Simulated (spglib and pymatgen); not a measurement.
Space group C2 (No. 5); a = 10.5166 Å, b = 13.5539 Å, c = 8.6433 Å, α = 90.00°, β = 114.26°, γ = 90.00°

```
atom  site  symmetry       x       y       z
----  ----  --------  ------  ------  ------
K       4c         1  0.1766  0.3466  0.2202
Nb      4c         1  0.0931  0.0586  0.3514
Nb      4c         1  0.2547  0.0999  0.0385
Nb      4c         1  0.1943  0.8425  0.1544
Ag      2b         2  0.5000  0.0035  0.5000
P       4c         1  0.1168  0.6146  0.2684
P       2b         2  0.5000  0.7702  0.5000
O       4c         1  0.2408  0.7383  0.0223
O       4c         1  0.0773  0.0755  0.8462
O       4c         1  0.1500  0.7248  0.2829
O       2a         2  0.0000  0.8466  0.0000
O       4c         1  0.1899  0.1225  0.2076
O       4c         1  0.1471  0.5634  0.1278
O       4c         1  0.2971  0.0612  0.5604
O       4c         1  0.4598  0.0998  0.2319
O       4c         1  0.1446  0.9318  0.3121
O       4c         1  0.2631  0.9472  0.0683
O       4c         1  0.1017  0.3386  0.6418
O       4c         1  0.0808  0.2087  0.4208
O       2b         2  0.5000  0.5258  0.5000
```

**Question.** Do the factor-group analysis of the Γ-point phonons.

**Answer.** Point group 2, 36 atoms in the primitive cell, 108 modes. Γ = 52A + 56B. Acoustic: A + 2B. IR active: 51A + 54B. Raman active: 51A + 54B. Silent: none. (Labels as in phonopy's character tables, standard setting.)

**Question.** Which tensor components does the point group allow?

**Answer.** 
| Quantity | Value |
|---|---|
| Point group | 2 |
| Centre of inversion | no |
| Chiral (Sohncke) group | yes |
| Spontaneous polarisation | allowed, components y |
| Dielectric tensor | 4 independent; non-zero ε11, ε22, ε33, ε13 |
| Piezoelectric tensor | 8 independent; non-zero d14, d16, d21, d22, d23, d25, d34, d36 |
| Elastic tensor | 13 independent; non-zero C11, C12, C13, C15, C22, C23, C25, C33, C35, C44, C46, C55, C66 |

(Cartesian frame: b along y, a along x; Voigt indices.)

Coordinates from mp-686747 of the Materials Project (computed, not measured). Worked out with spglib and pymatgen to 0.01 Å.
